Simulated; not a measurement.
Input:

Input for the program:
```yaml
crystal:
  periodic: [false, false, false]
  atoms:
    - {symbol: Cl, position_ang: [-0.54221995, -1.76617131, 0.01326095]}
    - {symbol: Ge, position_ang: [0.51640954, 0.00111244, -0.00070279]}
    - {symbol: Cl, position_ang: [-0.54985823, 1.76381879, -0.01177471]}
    - {symbol: H, position_ang: [2.04022379, 0.00439500, -0.00277659]}
basis:
  gaussian:
    orbitals: def2-TZVPD
hamiltonian:
  xc: {name: revPBE}
total_charge: 1
output: {forces: true}
```

Task: Predict the final energy.

Result: -2997.45899 Eh (revPBE/def2-TZVPD). The basis has 155 functions.
